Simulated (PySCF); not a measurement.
Gas-phase reaction: 2 AlH₂Cl + 3 Al = AlCl₂ + 4 AlH

Computed with PySCF (xtb for GFN2) and rigid-rotor harmonic-oscillator thermochemistry at 1 bar. † marks an energy on the PBE0/def2-TZVP geometry and frequencies; other levels use their own. CCSD(T) freezes the core. 6-31G* has spherical d functions here. Open shells (unrestricted): Al (multiplicity 2, electronic degeneracy 6), AlCl₂ (multiplicity 2); the rest are closed-shell singlets. GFN2 has no spin-polarisation term. Spin-orbit splitting is ignored; it lowers the true energy and changes the entropy of Al. B3LYP is the form with VWN-RPA correlation. AlH₂Cl: computed as isolated molecules; such fragments, hydroxides, amides, oligomers or adducts are transient or little studied in the gas. CCSD(T) isn't extrapolated to the basis-set limit; its ΔH°(298 K) is 21.8 kJ in def2-SVP and 14.5 kJ in def2-TZVPP. The harmonic model lacks anharmonicity and excited electronic states, which grow with temperature; levels with a mode under 35 cm⁻¹ are left out.

```tsv
level	ΔE electronic, kJ	ΔH°(298 K), kJ	ΔS°(298 K), J/K	ΔG°(1000 K), kJ
B3LYP/def2-TZVP†	34	10	40	-28
BLYP/def2-TZVP†	21	-2	40	-40
CCSD(T)/def2-TZVPP†	38	14	40	-23
GFN2-xTB	-180	-203	41	-242
HF/6-31G*	116	91	40	52
HF/def2-TZVP†	117	93	40	55
M06-2X/def2-TZVP†	-1	-25	40	-63
PBE/def2-TZVP†	37	14	40	-24
PBE0/def2-SVP†	61	37	40	-1
r2SCAN/def2-TZVP†	73	49	40	11
ωB97M-V/def2-TZVP†	15	-9	40	-47
```
ΔH° is lowest at GFN2-xTB and highest at HF/def2-TZVP†. No reference value is set beside these.
